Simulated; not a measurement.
Bond stretch in SiB (cation, charge +1), lowest triplet found (which spin is the ground state isn't settled by this scan).

Methods: UKS-CAM-B3LYP = unrestricted CAM-B3LYP/aug-cc-pVDZ; UKS-PBE = unrestricted PBE/aug-cc-pVDZ run with an electronic-structure code; UKS-B3LYP = unrestricted B3LYP/aug-cc-pVDZ; MRCISD+Q = unnamed code with FIC MRCISD+Q on CASSCF(6,8)/aug-cc-pVDZ, frozen core; FCI = full CI/aug-cc-pVDZ, frozen core run with an electronic-structure code.

Cost and accuracy over the 14 points of the scan, with FCI as yardstick. Costs are rough ratios of core time on shared cores, each with its mean field (Kohn-Sham runs search longer for lower solutions than correlated ones do); the miss is the largest error against full CI of the curve after the mean shift, in kcal/mol.

Q: Which is the cheapest of these levels that stays within 8.9 kcal/mol of FCI?

A: UKS-CAM-B3LYP.

```
level          relative cost  largest error
-------------  -------------  -------------
UKS-CAM-B3LYP              1            5.7
UKS-PBE                    1           12.9
UKS-B3LYP                  1           12.1
MRCISD+Q                   3            1.6
```

Costs within a factor of two of each other count as equal.

The scan ran from 1.41 to 6.69 Å; beyond the distances shown full CI changes its symmetry label.
